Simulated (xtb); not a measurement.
Species: C$_{2}$H$_{9}$NSn, SMILES `C[N](C)[SnH3]` (charge 0, multiplicity 1).

Problem. Give a relaxed geometry from GFN2-xTB (xtb).

Solution. the end point of this relaxation (outside a Z-matrix the atoms follow the SMILES, hydrogens last).
Bonds (Å): C1–N2 1.442, C1–H5 1.089, C1–H6 1.097, C1–H7 1.092, N2–C3 1.443, N2–Sn4 2.027, C3–H8 1.097, C3–H9 1.092, C3–H10 1.088, Sn4–H11 1.658, Sn4–H12 1.658, Sn4–H13 1.690. Angles (°): N2–C1–H5 110.1, N2–C1–H6 112.8, N2–C1–H7 108.8, H5–C1–H6 108.7, H5–C1–H7 108.4, H6–C1–H7 108.0, C1–N2–C3 110.9, C1–N2–Sn4 118.6, C3–N2–Sn4 118.8, N2–C3–H8 112.8, N2–C3–H9 108.8, N2–C3–H10 110.1, H8–C3–H9 108.0, H8–C3–H10 108.7, H9–C3–H10 108.3, N2–Sn4–H11 104.0, N2–Sn4–H12 104.0, N2–Sn4–H13 119.1, H11–Sn4–H12 111.7, H11–Sn4–H13 108.9, H12–Sn4–H13 108.9.
